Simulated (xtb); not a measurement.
HCl$_{5}$Si$_{2}$, quintet, at the geometry of the source list (a higher spin typed on purpose: for a closed-shell molecule this is an excited state); GFN2-xTB (xtb).

The xtb input:
```
$ xtb mol.xyz --gfn 2 --chrg 0 --uhf 4 --json

# file mol.xyz
8

Cl     1.65900000    -1.91840000     0.81420000
Si     1.17790000    -0.19910000    -0.10660000
Cl     2.19790000     1.30160000     0.75540000
Si    -1.12390000     0.18820000     0.00540000
Cl    -1.83700000     0.34190000     1.89130000
Cl    -1.58630000     1.90450000    -0.96440000
Cl    -2.12550000    -1.31730000    -0.90570000
H      1.63790000    -0.30130000    -1.48950000
```

It wrote (shortened):

```
   ID    Z sym.   atoms
    1   17 Cl     1, 3, 5-7
    2   14 Si     2, 4
    3    1 H      8

           -------------------------------------------------
          |                Calculation Setup                |
           -------------------------------------------------

           -------------------------------------------------
          |                 G F N 2 - x T B                 |
           -------------------------------------------------

          ...................................................
          :                      SETUP                      :
          :.................................................:
          :  # basis functions                  71          :
          :  # atomic orbitals                  64          :
          :  # shells                           22          :
          :  # electrons                        44          :
          :  max. iterations                   250          :
          :  Hamiltonian                  GFN2-xTB          :
          :  restarted?                      false          :
          :  GBSA solvation                  false          :
          :  PC potential                    false          :
          :  electronic temp.          300.0000000     K    :
          :  accuracy                    1.0000000          :
          :  -> integral cutoff          0.2500000E+02      :
          :  -> integral neglect         0.1000000E-07      :
          :  -> SCF convergence          0.1000000E-05 Eh   :
          :  -> wf. convergence          0.1000000E-03 e    :
          :  Broyden damping             0.4000000          :
          :  net charge                          0          :
          :  unpaired electrons                  4          :
          ...................................................

 iter      E             dE          RMSdq      gap      omega  full diag
   1    -26.5228905 -0.265229E+02  0.814E+00    1.18       0.0  T
   2    -26.3520731  0.170817E+00  0.613E+00    1.14       1.0  T
   3    -26.1041558  0.247917E+00  0.707E+00    0.95       1.0  T
   4    -26.4974217 -0.393266E+00  0.471E+00    1.20       1.0  T
   5    -26.5700623 -0.726406E-01  0.230E+00    1.17       1.0  T
   6    -26.5315955  0.384668E-01  0.296E+00    1.14       1.0  T
   7    -26.5727042 -0.411087E-01  0.166E+00    1.15       1.0  T
   8    -26.5777078 -0.500358E-02  0.123E+00    1.16       1.0  T
   9    -26.5819431 -0.423535E-02  0.829E-01    1.15       1.0  T
  10    -26.5527453  0.291978E-01  0.195E+00    1.19       1.0  T
  11    -26.5657417 -0.129964E-01  0.152E+00    1.17       1.0  T
  12    -26.5745056 -0.876390E-02  0.106E+00    1.17       1.0  T
  13    -26.5810802 -0.657461E-02  0.628E-01    1.16       1.0  T
  14    -26.5820492 -0.969040E-03  0.404E-01    1.16       1.0  T
  15    -26.5823299 -0.280662E-03  0.271E-01    1.17       1.0  T
  16    -26.5826384 -0.308482E-03  0.161E-01    1.17       1.0  T
  17    -26.5828089 -0.170564E-03  0.657E-02    1.17       1.0  T
  18    -26.5827383  0.705806E-04  0.109E-01    1.17       1.0  T
  19    -26.5827172  0.211231E-04  0.125E-01    1.17       1.0  T
  20    -26.5828114 -0.941348E-04  0.587E-02    1.17       1.0  T
  21    -26.5828271 -0.157275E-04  0.402E-02    1.17       1.0  T
  22    -26.5828331 -0.599755E-05  0.280E-02    1.17       1.3  T
  23    -26.5828370 -0.392048E-05  0.133E-02    1.17       2.6  T
  24    -26.5828375 -0.541589E-06  0.961E-03    1.17       3.7  T
  25    -26.5828382 -0.701497E-06  0.250E-03    1.17      14.2  T
  26    -26.5828382 -0.919673E-08  0.197E-03    1.17      17.9  T
  27    -26.5828383 -0.137681E-07  0.104E-03    1.17      34.0  T
  28    -26.5828382  0.374487E-07  0.240E-03    1.17      14.7  T
  29    -26.5828383 -0.327777E-07  0.123E-03    1.17      28.7  T
  30    -26.5828383 -0.564575E-08  0.863E-04    1.17      40.9  T
  31    -26.5828383 -0.457273E-08  0.277E-04    1.17     127.8  T

   *** convergence criteria satisfied after 31 iterations ***

         :::::::::::::::::::::::::::::::::::::::::::::::::::::
         ::                     SUMMARY                     ::
         :::::::::::::::::::::::::::::::::::::::::::::::::::::
         :: total energy             -26.533186724277 Eh    ::
         :: gradient norm              0.136814182353 Eh/a0 ::
         :: HOMO-LUMO gap              1.169121430787 eV    ::
         ::.................................................::
         :: SCC energy               -26.582803935199 Eh    ::
         :: -> isotropic ES            0.017705624116 Eh    ::
         :: -> anisotropic ES         -0.000553529642 Eh    ::
         :: -> anisotropic XC         -0.001904205009 Eh    ::
         :: -> dispersion             -0.012218154686 Eh    ::
         :: repulsion energy           0.049617210922 Eh    ::
         :: add. restraining           0.000000000000 Eh    ::
         :: total charge               0.000000000000 e     ::
         :::::::::::::::::::::::::::::::::::::::::::::::::::::

           -------------------------------------------------
          |                Property Printout                |
           -------------------------------------------------

    * Orbital Energies and Occupations

         #    Occupation            Energy/Eh            Energy/eV
      -------------------------------------------------------------
         1        2.0000           -1.0863423             -29.5609
       ...           ...                  ...                  ...
        12        2.0000           -0.4752934             -12.9334
        13        2.0000           -0.4634631             -12.6115
        14        2.0000           -0.4609465             -12.5430
        15        2.0000           -0.4601883             -12.5224
        16        1.9999           -0.4562509             -12.4152
        17        1.9360           -0.4500786             -12.2473
        18        1.9356           -0.4500721             -12.2471
        19        1.8156           -0.4489421             -12.2163
        20        1.7041           -0.4483533             -12.2003
        21        1.6088           -0.4479497             -12.1893
        22        1.0000           -0.3927119             -10.6862
        23        1.0000           -0.2117507              -5.7620
        24        1.0000           -0.2062477              -5.6123 (HOMO)
        25                         -0.1632833              -4.4432 (LUMO)
        26                         -0.1508823              -4.1057
        27                         -0.1480884              -4.0297
        28                         -0.1401632              -3.8140
        29                         -0.0842151              -2.2916
        30                         -0.0443594              -1.2071
        31                         -0.0426181              -1.1597
        32                         -0.0231902              -0.6310
        33                         -0.0191042              -0.5199
        34                         -0.0174698              -0.4754
        35                         -0.0082864              -0.2255
       ...                                ...                  ...
        64                          0.8380965              22.8058
      -------------------------------------------------------------
                  HL-Gap            0.0429644 Eh            1.1691 eV
             Fermi-level           -0.3161468 Eh           -8.6028 eV

     #   Z          covCN         q      C6AA      α(0)
     1  17 Cl       0.811    -0.133   103.216    15.542
     2  14 Si       3.463     0.278   108.250    20.234
     3  17 Cl       0.811    -0.133   103.216    15.542
     4  14 Si       3.346     0.343   117.457    21.657
     5  17 Cl       0.816    -0.121   102.843    15.514
     6  17 Cl       0.816    -0.139   103.413    15.557
     7  17 Cl       0.816    -0.139   103.413    15.557
     8   1 H        0.919     0.046     2.367     2.406

 Mol. C6AA /au·bohr⁶  :       5345.839796
 Mol. C8AA /au·bohr⁸  :     259624.716615
 Mol. α(0) /au        :        122.006684

Wiberg/Mayer (AO) data.
largest (>0.10) Wiberg bond orders for each atom

 ---------------------------------------------------------------------------
     #   Z sym  total        # sym  WBO       # sym  WBO       # sym  WBO
 ---------------------------------------------------------------------------
     1  17 Cl   1.117 --     2 Si   0.899
     2  14 Si   3.944 --     4 Si   1.215     1 Cl   0.899     3 Cl   0.899
                             8 H    0.735
     3  17 Cl   1.117 --     2 Si   0.899
     4  14 Si   4.134 --     2 Si   1.215     5 Cl   0.948     7 Cl   0.908
                             6 Cl   0.908
     5  17 Cl   1.199 --     4 Si   0.948
     6  17 Cl   1.146 --     4 Si   0.908
     7  17 Cl   1.146 --     4 Si   0.908
     8   1 H    0.891 --     2 Si   0.735
 ---------------------------------------------------------------------------

Topologies differ in total number of bonds
Writing topology from bond orders to xtbtopo.mol

molecular dipole:
                 x           y           z       tot (Debye)
 q only:        0.461      -0.087      -0.520
   full:        0.219      -0.040      -0.183       0.733
molecular quadrupole (traceless):
                xx          xy          yy          xz          yz          zz
 q only:       -1.304      -0.057      -1.263      -3.278       0.619       2.567
  q+dip:        2.163      -1.027      -3.459      -3.069       0.604       1.296
   full:        2.227      -0.904      -2.778      -2.175       0.428       0.551

           -------------------------------------------------
          | TOTAL ENERGY              -26.533186724277 Eh   |
          | GRADIENT NORM               0.136814182353 Eh/α |
          | HOMO-LUMO GAP               1.169121430787 eV   |
           -------------------------------------------------

normal termination of xtb
```
